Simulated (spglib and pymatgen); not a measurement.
Data:

```xyz
10
Lattice="7.4623 0.0000 0.0000 0.0000 7.4623 0.0000 0.0000 0.0000 3.9958" Properties=species:S:1:pos:R:3 pbc="T T T"
Yb     2.4840     6.2152     1.9979
Yb     4.9782     1.2471     1.9979
Yb     1.2471     2.4840     1.9979
Yb     6.2152     4.9782     1.9979
In     0.0000     0.0000     0.0000
In     3.7311     3.7311     0.0000
Pd     2.7273     1.0039     0.0000
Pd     4.7350     6.4584     0.0000
Pd     6.4584     2.7273     0.0000
Pd     1.0039     4.7350     0.0000
```

Reduce this cell to its standard setting and name the space group.

Tetragonal, point group 4/mmm, Pearson symbol tP10; the primitive cell holds 10 atoms. Sites, in one of the equivalent choices of origin:

Space group P4/mbm (No. 127); a = b = 7.462 Å, c = 3.996 Å, α = β = γ = 90.00°

| atom | site | symmetry | x | y | z |
|---|---|---|---|---|---|
| Yb | 4h | m.2m | 0.1671 | 0.3329 | 0.5000 |
| In | 2a | 4/m.. | 0.0000 | 0.0000 | 0.0000 |
| Pd | 4g | m.2m | 0.3655 | 0.1345 | 0.0000 |

The structure is the DFT-relaxed one (GGA, GGA+U or r2SCAN) of Materials Project entry mp-21267. (spglib and pymatgen; tolerance 0.01 Å.)
